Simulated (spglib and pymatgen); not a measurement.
Simulated powder pattern, Cu Kα, λ = 1.54184 Å (kinematic, ideal powder, no thermal factors, no anomalous dispersion; the 14 strongest lines at most, above 1 %, up to 2θ = 90°):

| 2θ (°) | I/Imax (%) |
|---|---|
| 13.56 | 28 |
| 22.23 | 100 |
| 26.13 | 11 |
| 27.31 | 20 |
| 31.64 | 61 |
| 39.01 | 46 |
| 45.36 | 42 |
| 51.07 | 23 |
| 56.36 | 14 |
| 61.33 | 26 |
| 70.67 | 12 |
| 75.12 | 17 |
| 83.80 | 13 |
| 88.07 | 15 |

Question: To which candidate does the pattern belong?
A. Cs2KYCl6, Fm-3m (No. 225), a = b = c = 11.3549 Å, α = β = γ = 90.00°
B. Cs2KHoCl6, Fm-3m (No. 225), a = b = c = 11.3108 Å, α = β = γ = 90.00°
C. Cs2NaHoCl6, Fm-3m (No. 225), a = b = c = 10.8562 Å, α = β = γ = 90.00°

Answer: B, Cs2KHoCl6, Fm-3m (No. 225), a = b = c = 11.3108 Å, α = β = γ = 90.00°

Other candidates: Cs2KYCl6, DFT-relaxed, Materials Project mp-1112690; Cs2NaHoCl6, DFT-relaxed, Materials Project mp-542951.

The structure is the DFT-relaxed one (GGA, GGA+U or r2SCAN) of Materials Project entry mp-1207104. Worked out with spglib and pymatgen to 0.01 Å.
